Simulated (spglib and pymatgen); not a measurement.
Space group P6₃/mmc (No. 194); a = 7.483 Å, b = 7.483 Å, c = 18.159 Å, α = 90.00°, β = 90.00°, γ = 120.00°

| atom | site | symmetry | x | y | z |
|---|---|---|---|---|---|
| Cs | 4f | 3m. | 0.3333 | 0.6667 | 0.0833 |
| Cs | 2b | -6m2 | 0.0000 | 0.0000 | 0.2500 |
| Fe | 4f | 3m. | 0.6667 | 0.3333 | 0.1545 |
| Cl | 12k | .m. | 0.3596 | 0.1798 | 0.0916 |
| Cl | 6h | mm2 | 0.5207 | 0.0414 | 0.2500 |

Problem. Do the factor-group analysis of the Γ-point phonons.

Solution. Point group 6/mmm, 28 atoms in the primitive cell, 84 modes. Γ = 5A1g + 2A2g + 6B1g + B2g + 6E1g + 8E2g + A1u + 6A2u + 2B1u + 5B2u + 8E1u + 6E2u. Acoustic: A2u + E1u. IR active: 5A2u + 7E1u. Raman active: 5A1g + 6E1g + 8E2g. Silent: 2A2g + 6B1g + B2g + A1u + 2B1u + 5B2u + 6E2u. (Labels as in phonopy's character tables, standard setting.)

Coordinates from mp-29575 of the Materials Project (computed, not measured). Analysis: spglib and pymatgen, 0.01 Å.
